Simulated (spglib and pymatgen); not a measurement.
HoScO₃: a form to analyse

Space group Pnma (No. 62); a = 5.7333 Å, b = 7.9748 Å, c = 5.4375 Å, α = β = γ = 90.00°

```csv
atom,site,symmetry,x,y,z
Ho,4c,.m.,0.4379,0.2500,0.4802
Sc,4b,-1,0.0000,0.0000,0.5000
O,8d,1,0.1924,0.0692,0.1896
O,4c,.m.,0.0592,0.2500,0.6323
```

### Question
Compute the powder pattern for neutron radiation (λ = 1.5401 Å).

### Answer
Simulated powder pattern, neutron, λ = 1.5401 Å (kinematic, ideal powder, no thermal factors, coherent scattering alone; the 30 strongest lines at most, above 1 %, up to 2θ = 90°):

```csv
2θ (°),d (Å),I/Imax (%),hkl
22.51,3.945,20,(101)
31.16,2.867,20,(200)
31.87,2.805,96,(121)
32.91,2.719,12,(002)
36.54,2.457,13,(102)
37.62,2.388,29,(031)
38.30,2.348,21,(112)
40.89,2.205,19,(131)
42.18,2.140,17,(221)
45.44,1.994,33,(040)
45.95,1.973,62,(202)
47.42,1.915,14,(212)
50.57,1.803,20,(301)
51.29,1.779,14,(141)
51.64,1.768,23,(222)
51.94,1.759,24,(311)
55.90,1.643,41,(321)
56.13,1.637,44,(240)
57.24,1.608,33,(042)
58.11,1.586,100,(123)
66.62,1.402,33,(242)
67.50,1.386,15,(401)
70.32,1.337,12,(341)
75.38,1.260,31,(161)
76.13,1.249,13,(323)
79.18,1.208,13,(422)
80.27,1.195,15,(351)
81.99,1.174,12,(224)
84.58,1.144,25,(432)
87.75,1.111,12,(511)
```

Structure: Materials Project mp-31121, relaxed with DFT. By spglib and pymatgen, symprec 0.01 Å.
